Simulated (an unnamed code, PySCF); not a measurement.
Reaction (SMILES): FC(F)F [fluoroform] -> F[C-](F)F + H+
Each molecule is optimised on its own at B3LYP-D3(BJ)/def2-TZVP (unnamed code).

Quantity: gas-phase deprotonation energy (enthalpy at 298 K, with B3LYP-D3(BJ) rigid-rotor harmonic-oscillator terms from PySCF), in eV. Correlated levels leave the core frozen unless marked. No spin-orbit coupling. Non-relativistic. Anions need diffuse functions: aug- sets have them; def2-D sets add few; the other sets have none. Basis-set limits of correlation are two-point, X^-3; Hartree-Fock from the larger set. The bracket is a focal-point correction in the basis named.

RI-MP2/CBS(aug-cc-pVTZ,aug-cc-pVQZ)+[CCSD(T)-MP2]/aug-cc-pVTZ (unnamed code) gives 16.47 eV.

### Question
Another calculation gave 16.55 eV. Which level was it?
A) HF/def2-TZVPD (PySCF)
B) LC-wPBE/def2-TZVPD (unnamed code)
C) B2GP-PLYP/def2-TZVPD (unnamed code)
D) SVWN5/def2-TZVPD (unnamed code)

### Answer
B, LC-wPBE/def2-TZVPD (unnamed code). The others give 16.12 (SVWN5), 16.44 (B2GP-PLYP), 16.92 (HF) eV.
